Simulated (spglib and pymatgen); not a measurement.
```
CELL_PARAMETERS angstrom
      3.37973    -4.31478     0.00000
      3.37973     4.31478     0.00000
     -1.21380     0.00000     4.70953
ATOMIC_POSITIONS crystal
  Zn 0.69267 0.30733 0.00000
  Zn 0.30733 0.69267 0.00000
  As 0.76853 0.76853 0.59793
  As 0.23147 0.23147 0.40207
  O  0.40649 0.40649 0.72659
  O  0.59351 0.59351 0.27341
  O  0.93406 0.60222 0.78968
  O  0.06594 0.39778 0.21032
  O  0.39778 0.06594 0.21032
  O  0.60222 0.93406 0.78968
  O  0.00000 0.00000 0.50000
```

### Question
Compute the reciprocal basis b1, b2, b3 (a_i·b_j = 2π δ_ij).

### Answer
rows in 1/Å:
```
 0.9295  -0.7281   0.2396
 0.9295   0.7281   0.2396
 0.0000   0.0000   1.3341
```

Zone volume 1.806 Å⁻³.

### Question
How many irreducible k-points remain of a Γ-centred 10×10×10 mesh, with time reversal?

### Answer
282 of 1000.

Coordinates from mp-754262 of the Materials Project (computed, not measured). (spglib and pymatgen; tolerance 0.01 Å.)
